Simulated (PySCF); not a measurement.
Gas-phase reaction: c-Si3H6 + 3 C3H7 (n-propyl) ⇌ 3 (CH3)2Si + 3 CH3

Method: PySCF energies plus ideal-gas RRHO corrections (1 bar). † marks an energy on the PBE0/def2-TZVP geometry and frequencies; other levels use their own. MP2 freezes the core. 6-31G* has spherical d functions here. Open shells (unrestricted): C3H7 (n-propyl) (multiplicity 2), CH3 (multiplicity 2); the rest are closed-shell singlets. B3LYP is the form with VWN-RPA correlation. No R ln 2 is added for the mirror-image form of C3H7 (n-propyl), (CH3)2Si. c-Si3H6, (CH3)2Si: computed as isolated molecules; such fragments, hydroxides, amides, oligomers or adducts are transient or little studied in the gas. MP2 isn't extrapolated to the basis-set limit; its ΔH°(298 K) is 367.5 kJ in def2-SVP and 319.9 kJ in def2-TZVPP. The harmonic model lacks anharmonicity and excited electronic states, which grow with temperature; levels with a mode under 35 cm⁻¹ are left out. Internal rotation in C3H7 (n-propyl), (CH3)2Si is treated as a harmonic vibration of one conformer, which makes the entropy rough.

| level | ΔE electronic, kJ | ΔH°(298 K), kJ | ΔS°(298 K), J/K | ΔG°(1600 K), kJ |
|---|---|---|---|---|
| B3LYP/def2-TZVP† | 309 | 295 | 303 | -192 |
| BLYP/def2-TZVP† | 280 | 266 | 303 | -220 |
| HF/6-31G* | 314 | 294 | 353 | -280 |
| MP2/def2-SVP† | 381 | 367 | 303 | -119 |
| PBE/def2-SVP | 419 | 406 | 308 | -88 |
| PBE/def2-TZVP† | 368 | 354 | 303 | -133 |
| PBE0/def2-SVP† | 428 | 414 | 303 | -72 |
| r2SCAN/def2-TZVP† | 384 | 370 | 303 | -117 |
| ωB97X-V/def2-TZVP† | 379 | 365 | 303 | -122 |
ΔH° is lowest at BLYP/def2-TZVP† and highest at PBE0/def2-SVP†. No reference value is set beside these.
